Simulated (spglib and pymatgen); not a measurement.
Film: Gd2Al6Si4Pt, R-3m, hexagonal axes (No. 166), a = b = 4.1615 Å, c = 51.0342 Å, α = β = 90.00°, γ = 120.00°.

Substrate: ZnO, P6₃mc (No. 186), a = b = 3.2373 Å, c = 5.2221 Å, α = β = 90.00°, γ = 120.00°; face (001).

### Question
How well do low-index faces of Gd2Al6Si4Pt match ZnO (001)? Give a small common cell within about 3 % in length and 1 % in angle.

### Answer
One answer among several that fit: lattice matching after Zur and McGill, cells up to 250 Å², about 3 % in length and 1 % in angle, strain as put on the film; geometry alone, chemistry at the interface ignored.

| film face | film meshes | substrate meshes | area (Å²) | side 1 (Å) | side 2 (Å) | angle (°) | strain 1 (%) | strain 2 (%) |
|---|---|---|---|---|---|---|---|---|
| (001) | 4 | 7 | 63.5 | 8.57 | 8.57 | 60.0 | +2.9 | +2.9 |
| (100) | none | – | – | – | – | – | – | – |
| (110) | 2 | 27 | 245.1 | 14.11 | 18.02 | 74.5 | -2.1 | +2.0 |
| (012) | none | – | – | – | – | – | – | – |

ZnO: Coordinates from mp-2133 of the Materials Project (computed, not measured).

Structure: Materials Project mp-637030, relaxed with DFT. By spglib and pymatgen, symprec 0.01 Å.
